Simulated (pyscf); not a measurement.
Single points on ωB97X-D3(BJ)/def2-SVP structures (PySCF, gas phase).

SMILES: [Cl][Zr]([NH2])([Cl])[Cl]
```xyz
7

N     -0.9446    -0.7837     0.9585
Zr    -0.0996     0.0876    -0.6143
Cl     1.3626     1.7049     0.2260
Cl    -1.8402     0.8976    -1.9469
Cl     1.1074    -1.5221    -1.8167
H     -0.5274    -0.8659     1.8853
H     -1.8521    -1.2489     0.9575
```
Charge 0, spin multiplicity 1.

### Question
List the bond dissociation enthalpies at 298 K of H₂N–Zr(Cl)(Cl)–Cl from ωB97M-D3(BJ)/def2-TZVP, from the weakest bond up.

### Answer
N–Zr to NH₂• + [Cl–Zr(Cl)–Cl]•: 98.3 kcal/mol; H–N to [HN–Zr(Cl)(Cl)–Cl]• + H•: 112.0 kcal/mol; Cl–Zr to [H₂N–Zr(Cl)–Cl]• + Cl•: 113.9 kcal/mol. Ring and multiple bonds, and those that leave no two simple radicals, are not listed. The radicals are drawn with the spin at the cut bond; how far it spreads was not checked. Other isomers of [HN–Zr(Cl)(Cl)–Cl]•, [H₂N–Zr(Cl)–Cl]• were not searched in full and may lie lower. Left out: the spin-orbit lowering of Cl. Open-shell species with a d-block atom are single-reference here; other states, and whether the spin sits on metal or ligand, were not checked. Elements past Kr carry the def2 core potentials, without spin-orbit coupling.
